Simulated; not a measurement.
**Lattice dynamics of (ScN)1(CdO)2 [001] superlattice, started as rocksalt type**

Aim: the vibrations of (ScN)1(CdO)2 [001] superlattice, started as rocksalt type, their spectra, and whether the structure is stable.

Program: an electronic-structure code. Level of theory: DFT LDA, scalar-relativistic, plane waves, PAW. Results are calculated unless marked as measured.

Most raw output is cut from this account.

The structure was built from a prototype and need not be the compound's stable phase.

## Step 1: The structure

Symmetry: I4/mmm, No. 139, tetragonal system. Conventional cell: a = 3.272 Å, b = 3.272 Å, c = 13.880 Å, α = 90.00°, β = 90.00°, γ = 90.00°. Nearest to Cd lie 5 O at 2.31 Å and 1 N at 2.31 Å. Nearest to N lie 4 Sc at 2.31 Å and 2 Cd at 2.31 Å. O has 5 Cd at 2.31 Å and 1 Sc at 2.31 Å nearest. Nearest to Sc lie 4 N at 2.31 Å and 2 O at 2.31 Å. Farther neighbours and most contacts between anions are not listed.

## Step 2: Relaxation, smearing width 0.1 eV

The cell and atoms are relaxed, since residual forces and stress would shift the frequencies.

input.yaml reads:

```yaml
crystal:
  lattice:
    - [2.31333, 2.31333, 0.0]
    - [-2.31333, 2.31333, 0.0]
    - [2.31333, 0.0, 6.94]
  atoms:
    - { symbol: Cd, position: [0.333333, 0.666667, 0.333333] }
    - { symbol: Cd, position: [0.666667, 0.333333, 0.666667] }
    - { symbol: "N", position: [0.5, 0.5, 0.0] }
    - { symbol: O, position: [0.833333, 0.166667, 0.333333] }
    - { symbol: O, position: [0.166667, 0.833333, 0.666667] }
    - { symbol: Sc, position: [0.0, 0.0, 0.0] }
kpoints:
  mp_grid: { grid: [10, 10, 10] }
hamiltonian:
  xc: lda
scf:
  occupations: { method: gaussian, width: 0.1 }
output:
  forces: true
  stress: true
  eigenvalues: true
  write_density: true
  write_potential: true
  elf: true
  volumetric_format: npy
relax:
  adjacent_minimum: "off"
  f_tol: 0.005
  max_steps: 80
  cell: { stress_tol: 0.05 }
```

Run with:

```
dft run input.yaml --threads 8 --pin off --max-ram 14336MiB --backend cpu --events-out ev --progress --plain --runs-dir out
```

Wall time 16 s (8 threads of Arm Neoverse V2, shared host); peak memory 0.79 GiB.

The steps of the relaxation:

| step | energy less that of the first step (eV) | largest force component (eV/Å) | pressure (GPa) | volume (Å³) |
| --- | --- | --- | --- | --- |
| 1 | 0.0000 | 0.5805 | -6.77 | 74.28 |
| 2 | -0.1134 | 0.1803 | 2.04 | 70.66 |
| 3 | -0.1209 | 0.0759 | 0.41 | 71.28 |
| 4 | -0.1220 | 0.0117 | 0.05 | 71.45 |
| 5 | -0.1222 | 0.0030 | 0.05 | 71.45 |
| 6* | -0.1130 | 0.0028 | -0.15 | 71.45 |
| 7 | -0.1133 | 0.0034 | 0.00 | 71.40 |
| 8* | -0.1131 | 0.0034 | -0.01 | 71.40 |

Relaxation steps marked * repeat the geometry before them on a plane-wave basis chosen anew for their cell, so energy and pressure can jump there.

Forces are held to the 16 operations that the run works with; a distortion that breaks them can't arise in this run.

| conventional cell, symmetrised | before | after | change |
| --- | --- | --- | --- |
| a (Å) | 3.272 | 3.246 | -0.8 % |
| b (Å) | 3.272 | 3.246 | -0.8 % |
| c (Å) | 13.880 | 13.551 | -2.4 % |
| volume (Å³/atom) | 12.38 | 11.90 | -3.9 % |

The atoms that moved most (Å, as changes of fractional coordinates times the final cell):

| atom | dx | dy | dz | length |
| --- | --- | --- | --- | --- |
| O4 | 0.000 | 0.000 | -0.059 | 0.059 |
| O5 | 0.000 | 0.000 | 0.059 | 0.059 |
| Cd1 | 0.000 | 0.000 | -0.017 | 0.017 |
| Cd2 | 0.000 | 0.000 | 0.017 | 0.017 |

The relaxed structure:

```xyz
6
Lattice="2.2954 2.2954 0.0000 -2.2954 2.2954 0.0000 2.2954 0.0000 6.7755" Properties=species:S:1:pos:R:3 pbc="T T T"
Cd    0.0000    2.2954    2.2415
Cd    2.2954    2.2954    4.5340
N     0.0000    2.2954    0.0000
O     2.2954    2.2954    2.1998
O     0.0000    2.2954    4.5756
Sc    0.0000    0.0000    0.0000
```

This step gave:

- pressure: -0.006712 GPa
- volume per atom: 11.90 Å³
- gap on the k-mesh: 0.1852 eV
- direct gap on mesh: 0.2157 eV

Electrostatic potential energy in the ac plane of the conventional cell at fractional y = 0.000, with atoms of Cd and N and O and Sc within 0.2 Å of it. With pseudopotentials it is smooth inside the atoms' cores, unlike the true potential.

Ten even steps from '_' (-39 eV) to '@' (17 eV), each cell a mean:
```
__..--++##@@@@@@@@%%##++::__
**##%%%%@@@@@@@@@@@@@@%%####
**##@@@@@@@@@@@@@@@@@@@@%%##
__..==%%@@@@@@@@@@@@@@##--..
--==**@@@@@@@@@@@@@@@@%%++--
@@@@@@@@@@@@@@@@@@@@@@@@@@@@
****##%%@@@@@@@@@@@@%%##****
--==++++##@@@@@@@@%%##++==--
====++**##@@@@@@@@%%##++====
####%%%%@@@@@@@@@@@@@@%%####
##%%@@@@@@@@@@@@@@@@@@@@%%##
____==%%@@@@@@@@@@@@@@##--__
..::**@@@@@@@@@@@@@@@@%%==::
%%%%@@@@@@@@@@@@@@@@@@@@@@%%
******%%@@@@@@@@@@@@%%##****
--====++##@@@@@@@@%%**++==--
====++**##@@@@@@@@%%##++++==
####%%%%@@@@@@@@@@@@@@%%####
%%%%@@@@@@@@@@@@@@@@@@@@@@%%
..::++%%@@@@@@@@@@@@@@##==..
..::++%%@@@@@@@@@@@@@@%%==::
%%%%@@@@@@@@@@@@@@@@@@@@@@%%
==++**%%%%@@@@@@@@@@%%##**++
____..++##@@@@@@@@%%##==____
```
Columns run along a (3.2 Å; values clipped at the 3rd and 97th percentile), rows up along c (13.6 Å), edges of the conventional cell, whose origin can differ from the input's. Atoms in or near the plane, at fractional coordinates: Cd at (0.00, 0.67), Cd at (0.00, 0.33), N at (0.00, 0.50), O at (0.00, 0.16), O at (0.00, 0.84), Sc at (0.00, 0.00).

Valence density in the ac plane of the conventional cell at fractional y = 0.000, with atoms of Cd and N and O and Sc within 0.2 Å of it. It is the smooth field of the valence electrons, not physical close to the nuclei.

Values in e/Å³, 24 rows by 14 columns, each cell a mean:
```
 6  5  3  1  0  0  0  0  0  0  0  1  3  5
 1  1  0  0  0  0  0  0  0  0  0  0  1  1
 2  1  1  0  0  0  0  0  0  0  0  0  1  1
 7  5  3  1  0  0  0  0  0  0  0  1  3  6
 4  3  2  1  0  0  0  0  0  0  0  1  2  3
 1  0  0  0  0  0  0  0  0  0  0  0  0  1
 3  2  1  1  0  0  0  0  0  0  0  1  2  3
20 15  7  2  1  0  0  0  0  0  1  3 10 17
15 12  6  2  1  0  0  0  0  0  1  3  8 13
 1  1  1  0  0  0  0  0  0  0  0  0  1  1
 1  1  1  0  0  0  0  0  0  0  0  0  1  1
 3  3  2  1  0  0  0  0  0  0  1  1  2  3
 3  2  1  1  0  0  0  0  0  0  0  1  2  2
 1  1  0  0  0  0  0  0  0  0  0  0  0  1
 3  3  1  1  0  0  0  0  0  0  0  1  2  3
21 16  8  3  1  0  0  0  0  0  1  4 10 18
14 11  5  2  1  0  0  0  0  0  1  2  7 12
 1  1  1  0  0  0  0  0  0  0  0  0  1  1
 1  1  0  0  0  0  0  0  0  0  0  0  1  1
 6  4  2  1  0  0  0  0  0  0  0  1  3  5
 5  4  2  1  0  0  0  0  0  0  0  1  3  5
 1  1  0  0  0  0  0  0  0  0  0  0  0  1
 2  1  1  0  0  0  0  0  0  0  0  0  1  2
 7  6  4  1  0  0  0  0  0  0  1  2  5  6
```
Columns run along a (3.2 Å), rows up along c (13.6 Å), edges of the conventional cell, whose origin can differ from the input's. Atoms in or near the plane, at fractional coordinates: Cd at (0.00, 0.67), Cd at (0.00, 0.33), N at (0.00, 0.50), O at (0.00, 0.16), O at (0.00, 0.84), Sc at (0.00, 0.00).

ELF in the ac plane of the conventional cell at fractional y = 0.000, with atoms of Cd and N and O and Sc within 0.2 Å of it. It is the smooth field of the valence electrons, not physical close to the nuclei.

Values, 24 rows by 14 columns, each cell a mean:
```
0.52 0.61 0.65 0.44 0.16 0.07 0.10 0.12 0.09 0.08 0.23 0.53 0.66 0.58
0.37 0.33 0.21 0.11 0.06 0.05 0.07 0.07 0.06 0.05 0.07 0.14 0.26 0.34
0.71 0.69 0.62 0.47 0.27 0.12 0.07 0.06 0.08 0.15 0.32 0.52 0.65 0.70
0.52 0.65 0.78 0.73 0.48 0.20 0.09 0.07 0.10 0.28 0.56 0.76 0.77 0.61
0.69 0.75 0.76 0.64 0.40 0.16 0.08 0.07 0.10 0.23 0.48 0.69 0.76 0.72
0.36 0.34 0.29 0.22 0.14 0.08 0.05 0.05 0.06 0.09 0.16 0.24 0.31 0.35
0.37 0.34 0.27 0.20 0.13 0.08 0.06 0.05 0.06 0.09 0.14 0.22 0.30 0.35
0.77 0.69 0.53 0.38 0.23 0.12 0.08 0.07 0.09 0.15 0.27 0.42 0.58 0.71
0.70 0.63 0.49 0.35 0.22 0.12 0.08 0.07 0.09 0.14 0.25 0.39 0.54 0.65
0.28 0.26 0.22 0.18 0.14 0.10 0.07 0.06 0.08 0.11 0.15 0.19 0.24 0.27
0.59 0.59 0.58 0.52 0.41 0.25 0.13 0.09 0.15 0.30 0.44 0.54 0.59 0.60
0.33 0.53 0.77 0.80 0.70 0.44 0.22 0.15 0.26 0.54 0.74 0.81 0.72 0.47
0.52 0.64 0.77 0.77 0.65 0.40 0.20 0.14 0.24 0.50 0.70 0.78 0.74 0.60
0.44 0.43 0.41 0.36 0.28 0.18 0.10 0.08 0.12 0.22 0.32 0.38 0.42 0.43
0.37 0.35 0.28 0.21 0.15 0.10 0.07 0.06 0.08 0.11 0.16 0.23 0.30 0.36
0.80 0.71 0.54 0.39 0.24 0.12 0.08 0.07 0.09 0.15 0.28 0.43 0.60 0.74
0.67 0.60 0.47 0.34 0.20 0.11 0.08 0.07 0.08 0.14 0.24 0.38 0.52 0.63
0.24 0.23 0.19 0.14 0.10 0.07 0.05 0.05 0.05 0.08 0.11 0.16 0.20 0.23
0.56 0.54 0.47 0.35 0.21 0.10 0.06 0.05 0.07 0.13 0.24 0.39 0.50 0.55
0.58 0.69 0.78 0.70 0.46 0.19 0.09 0.07 0.10 0.26 0.54 0.74 0.77 0.66
0.64 0.72 0.79 0.70 0.44 0.18 0.09 0.07 0.10 0.25 0.53 0.74 0.78 0.70
0.54 0.52 0.44 0.31 0.17 0.09 0.06 0.06 0.07 0.11 0.21 0.36 0.47 0.53
0.51 0.46 0.33 0.16 0.06 0.05 0.07 0.09 0.07 0.05 0.07 0.20 0.38 0.48
0.32 0.49 0.67 0.54 0.20 0.07 0.10 0.13 0.09 0.09 0.29 0.61 0.65 0.43
```
Columns run along a (3.2 Å), rows up along c (13.6 Å), edges of the conventional cell, whose origin can differ from the input's. Atoms in or near the plane, at fractional coordinates: Cd at (0.00, 0.67), Cd at (0.00, 0.33), N at (0.00, 0.50), O at (0.00, 0.16), O at (0.00, 0.84), Sc at (0.00, 0.00).

In this step the volume went from 12.38 to 11.90 Å³/atom.

## Step 3: Relaxation, smearing width 0.01 eV

The relaxation is repeated from its end, on the mesh and smearing that suit the cell and gap now reached.

input.yaml, the sections that differ from step 2:

```yaml
crystal:
  lattice:
    - [2.2953839402, 2.2953839402, 0.0]
    - [-2.2953839402, 2.2953839402, 0.0]
    - [2.2953839402, 0.0, 6.775453864]
  atoms:
    - { symbol: Cd, position: [0.3345868643, 0.6654131357, 0.3308262715] }
    - { symbol: Cd, position: [0.6654131357, 0.3345868643, 0.6691737285] }
    - { symbol: "N", position: [0.5, 0.5, 0.0] }
    - { symbol: O, position: [0.8376619409, 0.1623380591, 0.3246761183] }
    - { symbol: O, position: [0.1623380591, 0.8376619409, 0.6753238817] }
    - { symbol: Sc, position: [0.0, 0.0, 0.0] }
scf:
  occupations: { method: gaussian, width: 0.01 }
# kpoints, hamiltonian, output, relax: as in step 2
```

The job ended after 4.1 s (8 threads; peak memory 0.77 GiB).

Little changed from the start: no atom moved by 0.005 Å and no cell edge by 0.1 %.

This step gave:

- pressure: -0.01207 GPa
- gap on the k-mesh: 0.1834 eV
- direct gap on mesh: 0.2139 eV

In this step the volume went from 11.90 to 11.90 Å³/atom.

## Step 4: Relaxing to small forces for the phonons

Phonons need a cell at rest on their own settings, so the relaxation is repeated with tight tolerances on forces and stress, using the mesh and the filling of the phonon run that follows.

input.yaml reads:

```yaml
crystal:
  lattice:
    - [2.2953839402, 2.2953839402, 0.0]
    - [-2.2953839402, 2.2953839402, 0.0]
    - [2.2953839402, 0.0, 6.775453864]
  atoms:
    - { symbol: Cd, position: [0.3345868643, 0.6654131358, 0.3308262715] }
    - { symbol: Cd, position: [0.6654131358, 0.3345868643, 0.6691737285] }
    - { symbol: "N", position: [0.5, 0.5, 0.0] }
    - { symbol: O, position: [0.8376619409, 0.1623380592, 0.3246761183] }
    - { symbol: O, position: [0.1623380592, 0.8376619409, 0.6753238817] }
    - { symbol: Sc, position: [0.0, 0.0, 0.0] }
kpoints:
  mp_grid: { grid: [12, 12, 12] }
hamiltonian:
  xc: lda
scf:
  occupations: { method: gaussian, width: 0.01 }
output:
  forces: true
  stress: true
  eigenvalues: true
relax:
  adjacent_minimum: "off"
  f_tol: 0.001
  max_steps: 60
  cell: { stress_tol: 0.01 }
```

The job ended after 8.3 s (8 threads; peak memory 0.86 GiB; 62 s of CPU time).

Little changed from the start: no atom moved by 0.005 Å and no cell edge by 0.1 %.

This step gave:

* pressure: 0.002192 GPa

The largest force component left is 0.15 meV/Å and the pressure is 0.002 GPa, within the tolerances set. The cell now holds 11.90 Å³/atom.

## Step 5: Linear response at the zone centre

The zone centre is the only wavevector solved here; it holds the modes that light can see, as far as symmetry allows. No field response is asked.

input.yaml reads:

```yaml
crystal:
  lattice:
    - [2.2953146062, 2.2953146062, 0.0]
    - [-2.2953146062, 2.2953146062, 0.0]
    - [2.2953146062, 0.0, 6.7752986447]
  atoms:
    - { symbol: Cd, position: [0.3345726804, 0.6654273196, 0.3308546392] }
    - { symbol: Cd, position: [0.6654273196, 0.3345726804, 0.6691453608] }
    - { symbol: "N", position: [0.5, 0.5, 0.0] }
    - { symbol: O, position: [0.8376688696, 0.1623311304, 0.3246622607] }
    - { symbol: O, position: [0.1623311304, 0.8376688696, 0.6753377393] }
    - { symbol: Sc, position: [0.0, 0.0, 0.0] }
kpoints:
  mp_grid: { grid: [12, 12, 12] }
hamiltonian:
  xc: lda
scf:
  occupations: { method: gaussian, width: 0.01 }
output:
  eigenvalues: true
phonons:
  method: dfpt
```

It took 3.3 min on 8 threads; peak memory 4.4 GiB; 24 min of CPU time.

This step gave:

| Item | Value |
| --- | --- |
| sum-rule residual before enforcement | 3.65e-5 eV/Å² |
| point group | 4/mmm |
| highest optical mode at the zone centre (no LO-TO term) | 576.3 cm⁻¹ |
| lowest optical zone-centre mode | 91.26 cm⁻¹ |

Without the LO-TO term. Patterns of degenerate modes are one choice out of their space. Modes at Γ, with each element's share of the kinetic energy:

| mode | frequency (cm⁻¹) | symmetry | Cd % | N % | O % | Sc % |
| --- | --- | --- | --- | --- | --- | --- |
| 1 | 0.0 | acoustic | 71 | 4 | 10 | 14 |
| 2 | 0.0 | acoustic | 71 | 4 | 10 | 14 |
| 3 | 0.0 | acoustic | 71 | 4 | 10 | 14 |
| 4 | 91.3 | Eg | 93 | 0 | 7 | 0 |
| 5 | 91.3 | Eg | 93 | 0 | 7 | 0 |
| 6 | 99.9 | Eu | 3 | 27 | 3 | 67 |
| 7 | 99.9 | Eu | 3 | 27 | 3 | 67 |
| 8 | 146.9 | Eu | 19 | 61 | 1 | 19 |
| 9 | 146.9 | Eu | 19 | 61 | 1 | 19 |
| 10 | 177.9 | A1g | 100 | 0 | 0 | 0 |
| 11 | 234.4 | A2u | 10 | 3 | 85 | 3 |
| 12 | 239.9 | A2u | 18 | 1 | 0 | 81 |
| 13 | 343.0 | Eu | 7 | 7 | 86 | 0 |
| 14 | 343.0 | Eu | 7 | 7 | 86 | 0 |
| 15 | 362.6 | Eg | 7 | 0 | 93 | 0 |
| 16 | 362.6 | Eg | 7 | 0 | 93 | 0 |
| 17 | 423.9 | A1g | 0 | 0 | 100 | 0 |
| 18 | 576.3 | A2u | 1 | 92 | 5 | 2 |

Displacements in mode 5 (91.3 cm⁻¹), the largest set to 1:
```
Cd1  0.01  1.00  0.00
Cd2 -0.01 -1.00  0.00
N3   0.00  0.00  0.00
O4   0.01  0.71  0.00
O5  -0.01 -0.71  0.00
Sc6  0.00  0.00  0.00
```

Displacements in mode 7 (99.9 cm⁻¹), the largest set to 1:
```
Cd1  0.00 -0.08  0.00
Cd2  0.00 -0.08  0.00
N3   0.01 -1.00  0.00
O4   0.00 -0.21  0.00
O5   0.00 -0.21  0.00
Sc6 -0.01  0.87  0.00
```

Before it was imposed, the acoustic sum rule was missed by 3.7e-5 eV/Å². Small misses are needed for a sound result but don't prove that mesh and cutoff are converged. The lowest optical mode is real, 91.3 cm⁻¹.

## Step 6: Another isotope, element Cd, natural mass 112.414 amu

An isotope changes the mass and not the force constants, so no new electronic calculation is needed; the shifts show which modes move this element.

The same force constants with the mass of Cd changed from 112.414 to 115.905 u (phonopy, no LO-TO term). Both lists are sorted by frequency; levels can cross, so a row need not hold one and the same mode. Modes under 3 cm⁻¹ are left out. Isotope shifts, by row:

| q | rank | natural mass (cm⁻¹) | changed mass (cm⁻¹) |
| --- | --- | --- | --- |
| 0 0 0 | 4 | 91.26 | 89.97 |
| 0 0 0 | 5 | 91.26 | 89.97 |
| 0 0 0 | 6 | 99.94 | 99.9 |
| 0 0 0 | 7 | 99.94 | 99.9 |
| 0 0 0 | 8 | 146.9 | 146.5 |
| 0 0 0 | 9 | 146.9 | 146.5 |
| 0 0 0 | 10 | 177.9 | 175.2 |
| 0 0 0 | 11 | 234.4 | 234 |
| 0 0 0 | 12 | 239.9 | 239.3 |
| 0 0 0 | 13 | 343 | 342.7 |
| 0 0 0 | 14 | 343 | 342.7 |
| 0 0 0 | 15 | 362.6 | 362.3 |
| 0 0 0 | 16 | 362.6 | 362.3 |
| 0 0 0 | 17 | 423.9 | 423.9 |
| 0 0 0 | 18 | 576.3 | 576.3 |

A mode of this element alone would shift by -1.52 %. The highest zone-centre frequency without the field goes from 576.3 to 576.3 cm⁻¹ (-0.0 %). The product of the frequency ratios over all optical modes at Γ is 0.943; the product rule, (m/m′)^(3k/2) (M′/M)^(3/2) with k = 2 such atoms and M the mass of the cell, gives 0.943.

## Step 7: Isotope substitution, element N, natural mass 14.007 amu

The same for N, from 14.01 to 15.00 u.

A mode of this element alone would shift by -3.37 %. The highest zone-centre frequency without the field goes from 576.3 to 558.5 cm⁻¹ (-3.1 %). The product of the frequency ratios over all optical modes at Γ is 0.907; the product rule, (m/m′)^(3k/2) (M′/M)^(3/2) with k = 1 such atoms and M the mass of the cell, gives 0.907.

## Step 8: Another isotope, element O, natural mass 15.999 amu

The same for O, from 16.00 to 18.00 u.

The same force constants with the mass of O changed from 15.999 to 17.999 u (phonopy, no LO-TO term). Both lists are sorted by frequency; levels can cross, so a row need not hold one and the same mode. Modes under 3 cm⁻¹ are left out. Isotope shifts, by row:

| q | rank | natural mass (cm⁻¹) | changed mass (cm⁻¹) |
| --- | --- | --- | --- |
| 0 0 0 | 4 | 91.26 | 90.88 |
| 0 0 0 | 5 | 91.26 | 90.88 |
| 0 0 0 | 6 | 99.94 | 99.78 |
| 0 0 0 | 7 | 99.94 | 99.78 |
| 0 0 0 | 8 | 146.9 | 146.8 |
| 0 0 0 | 9 | 146.9 | 146.8 |
| 0 0 0 | 10 | 177.9 | 177.9 |
| 0 0 0 | 11 | 234.4 | 223 |
| 0 0 0 | 12 | 239.9 | 239.9 |
| 0 0 0 | 13 | 343 | 326.3 |
| 0 0 0 | 14 | 343 | 326.3 |
| 0 0 0 | 15 | 362.6 | 343.3 |
| 0 0 0 | 16 | 362.6 | 343.3 |
| 0 0 0 | 17 | 423.9 | 399.7 |
| 0 0 0 | 18 | 576.3 | 574.7 |

A mode of this element alone would shift by -5.72 %. The highest zone-centre frequency without the field goes from 576.3 to 574.7 cm⁻¹ (-0.3 %). The product of the frequency ratios over all optical modes at Γ is 0.716; the product rule, (m/m′)^(3k/2) (M′/M)^(3/2) with k = 2 such atoms and M the mass of the cell, gives 0.716.

## Step 9: Outcome

```
space group after relaxation (within 0.01 Å)            : I4/mmm
volume per atom                                         : 11.9 Å³
gap on the k-mesh                                       : 0.183 eV
highest optical mode at the zone centre (no LO-TO term) : 576 cm⁻¹
lowest optical zone-centre mode                         : 91.3 cm⁻¹
imaginary modes at Γ (the only wavevector solved)       : none
```

In words: The structure is stable against zone-centre distortions, since no mode there is imaginary; other wavevectors were not solved, so zone-boundary instabilities are untested. Without the field, the optical modes at Γ span 91 to 576 cm⁻¹. No dispersion was computed. The highest mode in this list at Γ, 576.3 cm⁻¹, is mostly motion of N (92 % of the kinetic energy). The starting cell was built on a prototype and not taken from a measurement, so the phase need not exist. These are harmonic frequencies at zero temperature: anharmonic shifts, linewidths and thermal expansion are left out.

[Logs are printed without paths, hosts, clocks, repeated set-up lines and the standing remarks that a program may print on its own settings, such as how far it seeks lower states.]

[Hosts, paths, dates, database ids (printed as entryN), source tags and the programs' standing remarks are cut or masked in the printed files.]
